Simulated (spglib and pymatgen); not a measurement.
# Ba(InTe2)2 in Cccm

Space group Cccm (No. 66); a = 7.2348 Å, b = 12.2774 Å, c = 12.3757 Å, α = β = γ = 90.00°

```json
[
 {"atom": "Ba", "site": "4b", "symmetry": "222", "x": "0.0000", "y": "0.5000", "z": "0.2500"},
 {"atom": "In", "site": "8l", "symmetry": "..m", "x": "0.0016", "y": "0.2383", "z": "0.5000"},
 {"atom": "Te", "site": "8k", "symmetry": "..2", "x": "0.2500", "y": "0.2500", "z": "0.3244"},
 {"atom": "Te", "site": "8l", "symmetry": "..m", "x": "0.2675", "y": "0.0745", "z": "0.0000"}
]
```

### Question
List all atoms of the conventional cell.

### Answer
28 atoms, in fractional coordinates:

```tsv
atom	x	y	z
Ba	0.0000	0.5000	0.2500
Ba	0.0000	0.5000	0.7500
Ba	0.5000	0.0000	0.2500
Ba	0.5000	0.0000	0.7500
In	0.0016	0.2383	0.5000
In	0.0016	0.7617	0.0000
In	0.4984	0.2617	0.5000
In	0.4984	0.7383	0.0000
In	0.5016	0.2617	0.0000
In	0.5016	0.7383	0.5000
In	0.9984	0.2383	0.0000
In	0.9984	0.7617	0.5000
Te	0.2500	0.2500	0.3244
Te	0.2500	0.2500	0.6756
Te	0.2500	0.7500	0.1756
Te	0.2500	0.7500	0.8244
Te	0.7500	0.2500	0.1756
Te	0.7500	0.2500	0.8244
Te	0.7500	0.7500	0.3244
Te	0.7500	0.7500	0.6756
Te	0.2325	0.4255	0.0000
Te	0.2325	0.5745	0.5000
Te	0.2675	0.0745	0.0000
Te	0.2675	0.9255	0.5000
Te	0.7325	0.0745	0.5000
Te	0.7325	0.9255	0.0000
Te	0.7675	0.4255	0.5000
Te	0.7675	0.5745	0.0000
```

The structure is the DFT-relaxed one (GGA, GGA+U or r2SCAN) of Materials Project entry mp-21183. (spglib and pymatgen; tolerance 0.01 Å.)
